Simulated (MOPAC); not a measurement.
A run for MOPAC: AM1 on H2I2Si (SMILES I[SiH2]I), a point of a bond scan (R = 2.209 Å).

```
AM1 1SCF PRECISE CHARGE=0 THREADS=1
H2I2Si

Si    -0.01220099 1    -1.17808406 1     0.03943979 1
I      2.02978943 1     0.17319391 1     0.01774177 1
I     -2.02578381 1     0.21357461 1    -0.03068998 1
H     -0.04623717 1    -2.35368875 1     1.90938164 1
H     -0.00659228 1    -2.04373402 1    -1.15197011 1
```

It printed:

```
*******************************************************************************
 **                                                                           **
 **                              MOPAC v23.2.5                                **
 **                                                                           **
 *******************************************************************************
 ** MOPAC's Digital Object Identifier: https://doi.org/10.5281/zenodo.6511958 **
 **                                                                           **
 ** Please cite the open-source release paper for use of this MOPAC version:  **
 ** J. E. Moussa and J. J. P. Stewart (2026)                                  **
 ** MOPAC: An open-source semiempirical molecular orbital program             **
 ** J. Open Source Softw., 11(119), 8025, https://doi.org/10.21105/joss.08025 **
 *******************************************************************************

                              AM1 CALCULATION RESULTS

 *******************************************************************************
 *  AM1        - The AM1 Hamiltonian to be used
 *
 *
 *
 *                 CHARGE ON SYSTEM = 0
 *
 *
 *
 *  PRECISE    - TIGHTER CRITERIA TO BE USED
 *  1SCF       - DO 1 SCF AND THEN STOP
 *  THREADS=1  - MULTI-THREADING NOT USED
 *  T=         - A TIME OF 172800.0 SECONDS REQUESTED
 *  DUMP=N     - RESTART FILE WRITTEN EVERY 7200.0 SECONDS REQUESTED
 *******************************************************************************
AM1 1SCF PRECISE CHARGE=0 THREADS=1
 H2I2Si

   ATOM   CHEMICAL          X               Y               Z
  NUMBER   SYMBOL      (ANGSTROMS)     (ANGSTROMS)     (ANGSTROMS)

     1      Si         -0.01220099  *  -1.17808406  *   0.03943979  *
     2       I          2.02978943  *   0.17319391  *   0.01774177  *
     3       I         -2.02578381  *   0.21357461  *  -0.03068998  *
     4       H         -0.04623717  *  -2.35368875  *   1.90938164  *
     5       H         -0.00659228  *  -2.04373402  *  -1.15197011  *



          CARTESIAN COORDINATES

    NO.       ATOM           X           Y           Z

     1        Si         -0.0122     -1.1781      0.0394
     2         I          2.0298      0.1732      0.0177
     3         I         -2.0258      0.2136     -0.0307
     4         H         -0.0462     -2.3537      1.9094
     5         H         -0.0066     -2.0437     -1.1520

  H: (AM1): M.J.S. DEWAR ET AL, J. AM. CHEM. SOC. 107 3902-3909 (1985)
 Si: (AM1): M.J.S.DEWAR, C. JIE, ORGANOMETALLICS, 6, 1486-1490 (1987).
  I: (AM1): M.J.S. DEWAR AND E. G. ZOEBISCH, THEOCHEM, 180, 1 (1988).

           Empirical Formula: H2 Si I2  =     5 atoms



      MOLECULAR POINT GROUP   :   Cs


      RHF CALCULATION, NO. OF DOUBLY OCCUPIED LEVELS = 10


 -------------------------------------------------------------------------------
 AM1 1SCF PRECISE CHARGE=0 THREADS=1
 H2I2Si



     1SCF WAS SPECIFIED, SO BFGS WAS NOT USED
     SCF FIELD WAS ACHIEVED


                              AM1 CALCULATION
                                                       MOPAC v23.2.5 Linux




          FINAL HEAT OF FORMATION =         53.60416 KCAL/MOL =     224.27979 KJ/MOL


          COSMO AREA              =        144.26 SQUARE ANGSTROMS
          COSMO VOLUME            =        140.18 CUBIC ANGSTROMS

          IONIZATION POTENTIAL    =         10.159574 EV
          HOMO LUMO ENERGIES (EV) =        -10.160 -1.767
          NO. OF FILLED LEVELS    =         10
          MOLECULAR WEIGHT        =        283.9103         POINT GROUP:  Cs

          MOLECULAR DIMENSIONS (Angstroms)

            Atom       Atom       Distance
            I     3    I     2     4.05606
            H     4    I     2     3.18754
            H     5    I     2     2.26022


          SCF CALCULATIONS        =          1





   ATOM   CHEMICAL          X               Y               Z
  NUMBER   SYMBOL      (ANGSTROMS)     (ANGSTROMS)     (ANGSTROMS)

     1      Si         -0.01220099  *  -1.17808406  *   0.03943979  *
     2       I          2.02978943  *   0.17319391  *   0.01774177  *
     3       I         -2.02578381  *   0.21357461  *  -0.03068998  *
     4       H         -0.04623717  *  -2.35368875  *   1.90938164  *
     5       H         -0.00659228  *  -2.04373402  *  -1.15197011  *

                             CARTESIAN COORDINATES

   1   Si       -0.012200990    -1.178084060     0.039439790
   2    I        2.029789430     0.173193910     0.017741770
   3    I       -2.025783810     0.213574610    -0.030689980
   4    H       -0.046237170    -2.353688750     1.909381640
   5    H       -0.006592280    -2.043734020    -1.151970110


           Empirical Formula: H2 Si I2  =     5 atoms



      MOLECULAR POINT GROUP   :   Cs


                  EIGENVALUES
 -30.47396 -29.82262 -14.96782 -13.14954 -12.57513 -12.14220 -10.91074 -10.68414
 -10.66609 -10.15957  -1.76731  -1.61962  -1.20250   0.92905


              NET ATOMIC CHARGES AND DIPOLE CONTRIBUTIONS

  ATOM NO.   TYPE          CHARGE      No. of ELECS.   s-Pop       p-Pop
    1         Si           0.057642        3.9424     0.97761     2.96475
    2          I          -0.045777        7.0458     1.98024     5.06554
    3          I          -0.045777        7.0458     1.98024     5.06554
    4          H           0.092654        0.9073     0.90735
    5          H          -0.058741        1.0587     1.05874
 DIPOLE           X         Y         Z       TOTAL
 POINT-CHG.    -0.023    -0.882     1.189     1.480
 HYBRID        -0.005    -0.875    -0.343     0.940
 SUM           -0.028    -1.757     0.845     1.950


          ATOMIC ORBITAL ELECTRON POPULATIONS

     Atom    s        px        py        pz
    1 Si   0.97761   0.93586   0.98565   1.04324
    2  I   1.98024   1.37394   1.70521   1.98638
    3  I   1.98024   1.39154   1.68875   1.98525
    4  H   0.90735
    5  H   1.05874

 **********************
 *                    *
 * JOB ENDED NORMALLY *
 *                    *
 **********************




 == MOPAC DONE ==
```

The run finished.

Cost: very roughly 0.020 core-seconds.
